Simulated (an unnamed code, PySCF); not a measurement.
Bond stretch in GaH, singlet.

Levels: UCCSD(T) = CCSD(T) on UHF/def2-TZVP, cores with 3d frozen run with the unnamed code; UHF/def2-TZVP (unnamed code); UKS-B3LYP/6-31G* = unrestricted B3LYP/6-31G*, spherical d (PySCF); UCCSDT(Q) = CCSDT(Q) on UHF/def2-TZVP, cores with 3d frozen (unnamed code); NEVPT2 = SC NEVPT2 on CASSCF(4,5)/def2-TZVP, cores with 3d frozen (unnamed code).

Energies are in kJ/mol, each relative to the lowest point of its own curve near equilibrium.

```csv
R / Å,UCCSD(T),UHF,UKS-B3LYP/6-31G*,UCCSDT(Q),NEVPT2
1.25,169.8,165.2,171.5,169.9,171.9
1.33,99.0,95.3,101.5,99.1,100.8
1.43,43.5,41.1,46.3,43.6,45.1
1.52,15.8,14.3,18.1,15.9,16.9
1.59,4.6,3.8,6.1,4.7,5.4
1.62,2.0,___,3.1,2.1,2.5
1.68,0.0,0.0,0.0,0.0,0.0
1.74,1.4,2.0,___,1.4,___
1.80,5.5,___,3.2,5.5,4.3
1.82,7.4,8.7,4.7,7.3,6.0
1.93,20.9,23.5,16.1,20.7,18.3
2.06,41.6,45.9,34.9,41.3,37.5
2.30,85.2,93.8,76.7,84.7,78.7
2.54,129.3,136.2,120.7,127.7,119.8
2.73,161.4,157.4,154.3,158.3,149.4
2.98,197.9,174.9,192.7,192.6,182.8
3.40,242.7,___,232.8,—,223.4
3.70,260.5,194.3,249.9,—,241.2
4.12,270.6,197.4,264.9,—,254.5
4.55,273.7,198.6,273.7,—,—
4.94,274.6,___,278.1,—,—
5.93,275.1,199.4,281.4,—,—
6.71,275.2,199.5,281.7,—,—
```

### Question
Fill in the missing entries.

### Answer

- 1.62, UHF: 1.5
- 1.74, UKS-B3LYP/6-31G*: 0.3
- 1.74, NEVPT2: 0.8
- 1.80, UHF: 6.7
- 3.40, UHF: 189.6
- 4.94, UHF: 199.1

A dash means that the run gave no value there, or that the column was ended at a point which the program doubted or which failed a test of continuity chosen for this set; such a test can also cut sound points.

The unrestricted determinant behind UCCSD(T), UHF, UCCSDT(Q) is spin-contaminated at 1.25 to 1.52, 2.54 to 6.71 Å (<S²> up to 1.0, against 0.00 for a pure singlet). The unrestricted determinant behind UKS-B3LYP/6-31G* is spin-contaminated at 2.98 to 6.71 Å (<S²> up to 1.0, against 0.00 for a pure singlet).
